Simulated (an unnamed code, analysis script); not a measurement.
## SrCo2As2: how near to magnetism

Symmetry: I4/mmm, No. 139, tetragonal system. Conventional cell: a = 3.982 Å, b = 3.982 Å, c = 11.449 Å, α = 90.00°, β = 90.00°, γ = 90.00°. Nearest to Sr lie 8 As at 3.29 Å and 8 Co at 3.49 Å. Co has 4 As at 2.30 Å and 4 Co at 2.82 Å and 4 Sr at 3.49 Å nearest. Nearest to As lie 4 Co at 2.30 Å and 4 Sr at 3.29 Å. Farther neighbours are not listed.

```
Sr Co As
1.0
    -1.99076    1.99076    5.72436
     1.99076   -1.99076    5.72436
     1.99076    1.99076   -5.72436
Sr Co As
1 2 2
Direct
  0.00000 0.00000 0.00000
  0.75000 0.25000 0.50000
  0.25000 0.75000 0.50000
  0.35135 0.35135 0.00000
  0.64865 0.64865 0.00000
```

- method: PBE, PAW set soft_2; collinear runs at fixed total moment and in a field on the spins (and 4 further levels or steps)
- program: the unnamed code and analysis script 1
- settings of one run: cutoff 420 eV, 14×14×14 k-mesh, Fermi-Dirac occupations, smearing width 0.05 eV
- notes: Among the fixed moments, E(M) falls 66.4 meV below the state without spin and is lowest near 1 μB on this grid.
- state of the free run: ferromagnetic
- net moment of the free run: 1.15 μB
- energy of the free run from the state without spin: -68.9 meV a cell
- lowest of the fixed moments tried: M = 1 μB, -66.4 meV
- dM/dB between 0 and 300 T: 0.253 μB a cell per 1000 T

At this level the system is magnetic: the free run keeps 0.561 μB on the largest site. No other order was typed. Semilocal functionals tend to overstate moments this weak, since they lack spin fluctuations. The free run, at 1.15 μB, lies 68.9 meV under the state without spin and so below every fixed moment tried: the minimum falls between two of them.

Wall times in the study that this comes from, which may hold more runs than are used here (unnamed code, SrCo2As2, 5 atoms, cutoff 420 eV), on shared hosts:

| run | level | k-mesh | hardware | runs | wall time |
| --- | --- | --- | --- | --- | --- |
| SCF | PBE, spin-polarised | 12×12×12 | 1 thread of Arm Neoverse V1 | 1 | 2.6 min |
| SCF, from a saved state | PBE, spin-polarised | 14×14×14 | 2 threads of Arm Neoverse V1 | 1 | 62 s |
| SCF | PBE | 14×14×14 | 1 thread of Arm Neoverse V1 | 2 | 55 to 60 s each |
| SCF | PBE, spin-polarised | 14×14×14 | 1 thread of Arm Neoverse V1 | 13 | 2.8 to 3.2 min each |

Each time is that of one step. Some steps read the files of earlier runs, which need not all be listed here.

[Logs and program files are shortened in this print: banners, set-up blocks, solver, clock and traceback lines can be left out without a mark of their own.]

[Logs are printed without paths, hosts, clocks, repeated set-up lines and the standing remarks that a program may print on its own settings, such as how far it seeks lower states.]

[Hosts, paths, dates, database ids (printed as entryN), source tags and the programs' standing remarks are cut or masked in the printed files.]
